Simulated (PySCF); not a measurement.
Gas-phase reaction: 2 GeI2 + 3 HF → GeH3 + GeI4 + 3 F

Energies from PySCF, thermal terms from the rigid-rotor harmonic-oscillator model, ideal gas at 1 bar. † marks an energy on the PBE0/def2-TZVP geometry and frequencies. CCSD(T) freezes the core. Open shells (unrestricted): GeH3 (multiplicity 2), F (multiplicity 2, electronic degeneracy 6); the rest are closed-shell singlets. Spin-orbit splitting is ignored; it lowers the true energy and changes the entropy of F. I: scalar-relativistic def2 core potential, no spin-orbit coupling. Ge: all electrons, no relativistic terms. GeH3: computed as isolated molecules; such fragments, hydroxides, amides, oligomers or adducts are transient or little studied in the gas. CCSD(T) isn't extrapolated to the basis-set limit. The harmonic model lacks anharmonicity and excited electronic states, which grow with temperature; levels with a mode under 35 cm⁻¹ are left out. Soft modes under 120 cm⁻¹ make the harmonic entropy rough for GeI2, GeI4.

ΔH° and ΔS° at 298 K: BLYP/def2-TZVP† 1156 kJ, -48 J/K; CCSD(T)/def2-SVP† 949 kJ, -48 J/K; PBE/def2-TZVP† 1142 kJ, -48 J/K.

With the heat capacities included, give log10 K (1 bar) at 500, 800, 1200, 1600, 1800 K from BLYP/def2-TZVP†, CCSD(T)/def2-SVP†, PBE/def2-TZVP†.


```json
[
 {"T (K)": "500", "BLYP/def2-TZVP†": "-123.3", "CCSD(T)/def2-SVP†": "-101.6", "PBE/def2-TZVP†": "-121.8"},
 {"T (K)": "800", "BLYP/def2-TZVP†": "-77.7", "CCSD(T)/def2-SVP†": "-64.2", "PBE/def2-TZVP†": "-76.8"},
 {"T (K)": "1200", "BLYP/def2-TZVP†": "-52.3", "CCSD(T)/def2-SVP†": "-43.2", "PBE/def2-TZVP†": "-51.6"},
 {"T (K)": "1600", "BLYP/def2-TZVP†": "-39.4", "CCSD(T)/def2-SVP†": "-32.6", "PBE/def2-TZVP†": "-38.9"},
 {"T (K)": "1800", "BLYP/def2-TZVP†": "-35.0", "CCSD(T)/def2-SVP†": "-29.0", "PBE/def2-TZVP†": "-34.6"}
]
```
